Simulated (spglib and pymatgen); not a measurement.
EuBPt4 in P6/mmm

Space group P6/mmm (No. 191); a = b = 5.501 Å, c = 7.579 Å, α = β = 90.00°, γ = 120.00°

```tsv
atom	site	symmetry	x	y	z
Eu	1b	6/mmm	0.0000	0.0000	0.5000
Eu	1a	6/mmm	0.0000	0.0000	0.0000
B	2d	-6m2	0.3333	0.6667	0.5000
Pt	6i	2mm	0.5000	0.5000	0.3011
Pt	2c	-6m2	0.3333	0.6667	0.0000
```

All Pt atoms are moved by 0.15 Å along [110], the rest is kept.

Give the symmetry of the changed crystal and its independent sites.

Orthorhombic, point group mm2 (order 4, from 24), Pearson symbol oS24. Geometry alone; nothing is said of energy. Sites in one of the equivalent settings:

Space group Amm2 (No. 38); a = 7.5786 Å, b = 9.5281 Å, c = 5.5010 Å, α = β = γ = 90.00°

```csv
atom,site,symmetry,x,y,z
Eu,2b,mm2,0.5000,0.5000,0.5000
Eu,2a,mm2,0.0000,0.0000,0.0000
B,4e,m..,0.5000,0.1667,0.5000
Pt,8f,1,0.3011,0.2500,0.2773
Pt,4c,.m.,0.3011,0.0000,0.5273
Pt,4d,m..,0.0000,0.3333,0.0273
```

Coordinates from mp-1103637 of the Materials Project (computed, not measured). Analysis: spglib and pymatgen, 0.01 Å.
